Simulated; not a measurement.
# Unnamed-code run on PdAu3 (P1, 4 atoms in the cell): self-consistent single point

Computed with PBEsol, PAW files made with PBE (plane waves; the unnamed code).

Input as run:

Input for the unnamed code:
```yaml
# PdAu3
crystal:
  lattice:
    - [-2.052600, 2.052600, 4.002650]
    - [2.052600, -2.052600, 4.002650]
    - [2.052600, 2.052600, -4.002650]
  atoms:
    - { symbol: Pd, position: [-0.030608, 0.003694, -0.013589] }
    - { symbol: Au, position: [0.767096, 0.228506, 0.492912] }
    - { symbol: Au, position: [0.260874, 0.767748, 0.526825] }
    - { symbol: Au, position: [0.502638, 0.500053, -0.006148] }
basis:
  ecutwfc: 30.9 Ry
kpoints:
  mp_grid:
    grid: [5, 5, 6]
hamiltonian:
  xc: pbesol
  pseudopotentials:
    paw: { folder: ./paw }
    kind: paw
scf:
  occupations:
    method: gaussian
    width: 0.0037 Ry
output:
  forces: true
  eigenvalues: true
  stress: true
```

Output, abridged:

```
WARN dft: RAYON_NUM_THREADS=1 ignored (pool sized by the plan → 1); use --threads N
Pseudopotentials: kind: paw
Pseudopotential: Pd, paw, valence charge 18
Pseudopotential: Au, paw, valence charge 19
Crystal: 4 atoms, lattice volume = 67.455 Å³
Basis set: ecut = 420.4159175005146 eV, 1313 PW (Γ), exchange–correlation on 72×72×72 points (8 copies of the dense FFT grid, shifted against one another)
Bands: 45, of which v1, the nominal top of the filled ones, is band 38 counted from 1 (37 counted from 0)
Symmetry: 1 space group operations
Space group: P1 (ITA 1), of the structure as read, at distance tolerance 4.1e-5 Å
k-points: 76 of 150 (time reversal used)
PAW frozen core: Pd, regenerated for the run's functional, and the local potential with it
PAW frozen core: Au, regenerated for the run's functional, and the local potential with it
Initial density: superposition of atomic densities (chi_scale 0.1, normalization cell, long waves kept (reshape's long-wave potential 0.00 eV rms))
Initial wavefunctions: pseudopotential atomic-orbital guess
Eigensolver: davidson
Functional: x = pbesol(κ = 0.804, μ = 0.12345679012345678), c = pbesol(β = 0.046)
SCF iter   1: F=—  HF=-45935.275344 eV  |F-HF|=—  |Δ(HF+E_count)|=         —  Δρ=9.19e-2  dr2=6.77e0  ethr=3.10e-3  ⟨swp⟩=5.2  Hψ=10953  notcnv=0  defer=21
all-band conjugate gradients solve this SCF's bands
preconditioner: auto → Kerker (q_TF=auto, 2.777 Å⁻¹)
SCF iter   2: F=—  HF=-45933.890342 eV  |F-HF|=—  |Δ(HF+E_count)|=    1.39e0  Δρ=4.76e-2  dr2=1.88e0  ethr=3.10e-3  ⟨swp⟩=2.3  Hψ=5778  notcnv=0  defer=161
SCF iter   3: F=—  HF=-45933.373503 eV  |F-HF|=—  |Δ(HF+E_count)|=   5.17e-1  Δρ=8.62e-3  dr2=5.12e-2  ethr=2.51e-3  ⟨swp⟩=2.1  Hψ=5234  notcnv=0  defer=161
SCF iter   4: F=—  HF=-45933.368897 eV  |F-HF|=—  |Δ(HF+E_count)|=   4.61e-3  Δρ=1.68e-3  dr2=2.48e-3  ethr=6.82e-5  ⟨swp⟩=2.4  Hψ=5500  notcnv=0  defer=160
SCF iter   5: F=—  HF=-45933.368529 eV  |F-HF|=—  |Δ(HF+E_count)|=   3.68e-4  Δρ=5.33e-4  dr2=3.42e-4  ethr=3.31e-6  ⟨swp⟩=2.5  Hψ=5338  notcnv=0  defer=160
SCF iter   6: F=—  HF=-45933.368476 eV  |F-HF|=—  |Δ(HF+E_count)|=   5.31e-5  Δρ=1.73e-4  dr2=2.16e-5  ethr=4.56e-7  ⟨swp⟩=1.9  Hψ=3669  notcnv=0  defer=160
SCF iter   7: F=—  HF=-45933.368456 eV  |F-HF|=—  |Δ(HF+E_count)|=   1.93e-5  Δρ=4.58e-5  dr2=1.79e-6  ethr=2.88e-8  ⟨swp⟩=2.0  Hψ=5885  notcnv=0  defer=160
SCF iter   8: F=—  HF=-45933.368456 eV  |F-HF|=—  |Δ(HF+E_count)|=   2.39e-7  Δρ=1.28e-5  dr2=1.79e-7  ethr=2.38e-9  ⟨swp⟩=2.8  Hψ=5378  notcnv=0  defer=160
SCF iter   9: F=-45933.368456 eV  HF=-45933.368456 eV  |F-HF|=1.14e-8  |Δ(HF+E_count)|=   3.68e-8  Δρ=4.41e-6  dr2=1.73e-8  ethr=1.33e-10  ⟨swp⟩=10.0  Hψ=14162  notcnv=0
SCF 1 converged in 9 iterations: F = -45933.368456 eV  dr2 = 1.73e-8
SCF converged after 9 iterations
Free energy (F): -45933.368456 eV
Harris-Foulkes:  -45933.368456 eV  (|F-HF|=1.14e-8)
Internal energy: -45933.364742 eV  (E = F + TS)
E sigma→0 (E₀):  -45933.366599 eV
Entropy (-TS):   -0.003714 eV (-0.929 meV/atom)
Fermi energy:    19.377420 eV
--- Per-component energies (eV) ---
  E_band       = -816.727907
  E_kinetic    = 2180.755428
  E_local      = -7126.050427  (includes V_loc(G=0)·N_el)
  E_nonlocal   = 678.078220
  E_hartree    = 3014.442301
  E_xc         = -778.938627
  E_vxc        = -956.497628  (∫ρ·V_xc dr)
  E_paw        = -32516.788615  (= ΣΔE_a)
  E_vpaw       = -1621.909464  (= ΣTr[D̂ρ^β])
  E_aug_tail   = 0.004999  (compensation charges beyond the density's cutoff)
  E_ewald      = -11386.099126
  E_core_change = 1.231106  (= ΣΔE_core)
  E_smearing   = -0.003714  (= −TS)
  E_closure    = -0.000000  (closes the sum)
  Σ components = -45933.368456   (vs F -45933.368456, Δ=0.00e0)
--- Forces (eV/Å), atoms counted from 1 ---
  atom   1  Pd    -0.44659971     0.73205539     0.44039652
  atom   2  Au     0.99165732    -0.35168405    -0.10121555
  atom   3  Au    -0.68774257    -0.32345532    -0.20799603
  atom   4  Au     0.14268410    -0.05691282    -0.13118151
  max |Σ_I F_I| component: 3.43e-6 eV/Å
--- Stress (GPa, compression-positive) ---
       -4.166241      -0.262814       0.162461
       -0.262814      -3.728761       0.132729
        0.162461       0.132729      -2.900112
  P = ⅓ Tr σ = -3.5984 GPa (-35.984 kbar)
  The stress holds the Pulay correction. Without it, at fixed plane waves, as pw.x and ABINIT print it: P = -3.6420 GPa
--- Band table (eV; the first three rows and the last of 76) ---
  k-point 0: bands = ["-85.9581", "-85.9473", "-85.9350", "-64.2765", "-37.3547", "-37.3321", "-37.3162", "-37.2628", "-37.2544", "-37.2439", "-37.1937", "-37.1874", "-37.1811", "-30.0656", "-30.0524", "-30.0137", "10.3034", "12.9780", "13.2196", [...]
  k-point 1: bands = ["-85.9568", "-85.9481", "-85.9354", "-64.2765", "-37.3654", "-37.3167", "-37.2983", "-37.2791", "-37.2588", "-37.2282", "-37.2065", "-37.1918", "-37.1827", "-30.0661", "-30.0530", "-30.0138", "10.9070", "13.2745", "13.5735", [...]
  k-point 2: bands = ["-85.9542", "-85.9499", "-85.9363", "-64.2765", "-37.3796", "-37.3124", "-37.3043", "-37.2782", "-37.2392", "-37.2253", "-37.2088", "-37.2043", "-37.1776", "-30.0666", "-30.0534", "-30.0140", "12.3698", "13.1943", "13.3005", [...]
  k-point 75: bands = ["-85.9549", "-85.9494", "-85.9361", "-64.2765", "-37.3689", "-37.3153", "-37.3022", "-37.2827", "-37.2415", "-37.2313", "-37.2112", "-37.1945", "-37.1816", "-30.0668", "-30.0530", "-30.0142", "12.1477", "13.4231", "13.5394", [...]
```

The run converged in 9 iterations.

The starting cell comes from a database of computed structures (which also holds hypothetical and non-ambient phases and stackings), without a prior relaxation at this level. Its atoms were displaced at random from the sites of space group no. 139. Spin-orbit coupling is off. Spin polarisation is off. With a pressure of about -4 GPa the cell is away from its equilibrium volume at this level. Forces in this geometry exceed 1 eV/Å. The unnamed code's pressure includes its estimate of the finite-basis (Pulay) stress.
